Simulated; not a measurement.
H4O4Zr, triplet, at a GFN2-xTB geometry (such geometries of metal compounds can be far from the true shape) (the multiplicity is a formal guess) (all electrons, no relativity). Base run: the program with HF/3-21G.

The input:
Input for the program:
```yaml
crystal:
  periodic: [false, false, false]
  atoms:
    - {symbol: Zr, position_ang: [-0.02385311, -0.03688553, 0.06181271]}
    - {symbol: O, position_ang: [1.55843345, 0.43886713, -1.03378711]}
    - {symbol: H, position_ang: [1.77136036, 1.38578383, -1.07972546]}
    - {symbol: O, position_ang: [0.41441402, 0.17707218, 1.92049796]}
    - {symbol: H, position_ang: [0.44927875, -0.62481060, 2.46736679]}
    - {symbol: O, position_ang: [-0.58559258, 1.06549672, -1.48722326]}
    - {symbol: H, position_ang: [-0.44305715, 0.66825335, -2.36242656]}
    - {symbol: O, position_ang: [-1.26307814, -1.48941386, 0.27872199]}
    - {symbol: H, position_ang: [-1.81687163, -1.48998262, 1.07660012]}
basis:
  gaussian:
    orbitals: 3-21G.json
hamiltonian:
  xc: hf
magnetization: {spin_polarized: true, initial_magnetization: 2}
```
The basis file holds 3-21G in the JSON format of the Basis Set Exchange.

Each row names what was changed in the base input (with any setting that the change needs).

```tsv
change	basis functions	E (Eh)	core-seconds (rough)
base	83	-3822.38456	20
basis = def2-SV(P)	88	-348.04045	10
basis = def2-SVP	?	?	20
basis = def2-SVPD	158	-348.13965	30
basis = def2-TZVP	188	-348.49794	30
basis = def2-TZVPD	236	?	60
basis = def2-TZVPP	236	-348.51072	50
```

### Question
What belongs in the gaps?

### Answer

- basis = def2-SVP, basis functions: 107
- basis = def2-SVP, E (Eh): -348.10991
- basis = def2-TZVPD, E (Eh): -348.50298

Totals compare only among sets that treat the same electrons; sets with core potentials leave the core out.
